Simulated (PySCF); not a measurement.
Gas-phase reaction: H2SiNH + 3 SiH3 ⇌ NH2 + 2 Si2H5

Energies from PySCF (xtb for GFN2), thermal terms from the rigid-rotor harmonic-oscillator model, ideal gas at 1 bar. † marks an energy on the PBE0/def2-TZVP geometry and frequencies; other levels use their own. 6-31G* has spherical d functions here. Open shells (unrestricted): SiH3 (multiplicity 2), NH2 (multiplicity 2), Si2H5 (multiplicity 2); the rest are closed-shell singlets. GFN2 has no spin-polarisation term. H2SiNH, Si2H5: computed as isolated molecules; such fragments, hydroxides, amides, oligomers or adducts are transient or little studied in the gas. The harmonic model lacks anharmonicity and excited electronic states, which grow with temperature; levels with a mode under 35 cm⁻¹ are left out. Internal rotation in Si2H5 is treated as a harmonic vibration of one conformer, which makes the entropy rough.

ΔH° and ΔS° at 298 K: GFN2-xTB 149 kJ, -118 J/K; HF/6-31G* -169 kJ, -122 J/K; HF/def2-TZVP† -147 kJ, -118 J/K.

Question: With the heat capacities included, give log10 K (1 bar) at 500, 600, 1000, 1200, 1600 K from GFN2-xTB, HF/6-31G*, HF/def2-TZVP†.

Answer: 
```tsv
T (K)	GFN2-xTB	HF/6-31G*	HF/def2-TZVP†
500	-21.7	11.4	9.2
600	-19.1	8.5	6.8
1000	-13.6	2.9	1.9
1200	-12.2	1.5	0.7
1600	-10.4	-0.2	-0.7
```
